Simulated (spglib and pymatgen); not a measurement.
```cif
data_Al4Au4Sm4
_chemical_formula_sum 'Sm4 Al4 Au4'
_space_group_name_H-M_alt 'Pnma'
_space_group_IT_number 62
_space_group_name_Hall '-P 2ac 2n'
_cell_length_a 7.37311
_cell_length_b 4.52027
_cell_length_c 7.77084
_cell_angle_alpha 90.000
_cell_angle_beta 90.000
_cell_angle_gamma 90.000
loop_
_space_group_symop_operation_xyz
  'x, y, z'
  '-x, -y, -z'
  '-x+1/2, -y, z+1/2'
  'x+1/2, y, -z+1/2'
  'x+1/2, -y+1/2, -z+1/2'
  '-x+1/2, y+1/2, z+1/2'
  '-x, y+1/2, -z'
  'x, -y+1/2, z'
loop_
_atom_site_label
_atom_site_type_symbol
_atom_site_symmetry_multiplicity
_atom_site_Wyckoff_symbol
_atom_site_fract_x
_atom_site_fract_y
_atom_site_fract_z
_atom_site_occupancy
Sm1 Sm 4 c 0.00868 0.25000 0.69683 1
Al1 Al 4 c 0.17327 0.25000 0.07908 1
Au1 Au 4 c 0.29287 0.25000 0.40672 1
```

Task: Describe the stacking of atomic layers parallel to (011) and the surface mesh of an ideal cut.

Result: Surface mesh 7.373 Å × 8.990 Å, angle 90.0°, area 66.28 Å². The stacking repeats (up to a lateral shift) every 3.907 Å. Layers (atoms within 0.1 Å grouped), per mesh:

```
layer  height (Å)    atoms  gap to next (Å)
-----  ----------  -------  ---------------
1            0.03  Au2 Al2             1.11
2            1.13      Sm2             0.42
3            1.55      Sm2             1.11
4            2.65  Al2 Au2             1.28
```

The structure is the DFT-relaxed one (GGA, GGA+U or r2SCAN) of Materials Project entry mp-1102449. (spglib and pymatgen; tolerance 0.01 Å.)
